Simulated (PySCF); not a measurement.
Gas-phase reaction: C₄H₁₀ (isobutane) = C₄H₆ (butadiene) + 4 H

Energies from PySCF (xtb for GFN2), thermal terms from the rigid-rotor harmonic-oscillator model, ideal gas at 1 bar. The comparison is the NASA 1993 polynomial table, which mixes measured and estimated data. † marks an energy on the PBE0/def2-TZVP geometry and frequencies; other levels use their own. CCSD(T) freezes the core. 6-31G* has spherical d functions here. Open shells (unrestricted): H (multiplicity 2); the rest are closed-shell singlets. GFN2 has no spin-polarisation term. B3LYP is the form with VWN-RPA correlation. CCSD(T) isn't extrapolated to the basis-set limit. The harmonic model lacks anharmonicity and excited electronic states, which grow with temperature; levels with a mode under 35 cm⁻¹ are left out. Internal rotation in C₄H₁₀ (isobutane), C₄H₆ (butadiene) is treated as a harmonic vibration of one conformer, which makes the entropy rough.

log10 K (1 bar standard state):

```csv
T (K),table,B3LYP/6-31G*,BLYP/def2-TZVP†,CCSD(T)/def2-SVP†,GFN2-xTB
600,-73.5,-74.0,-68.0,-70.8,-90.9
800,-48.7,-49.1,-44.6,-46.7,-61.7
1200,-23.7,-24.1,-21.1,-22.5,-32.4
1400,-16.5,-16.9,-14.3,-15.5,-24.0
2000,-3.5,-3.9,-2.1,-3.0,-8.9
```
Ten kJ in ΔG° is worth 0.87 decades in K at 600 K and 0.26 at 2000 K.
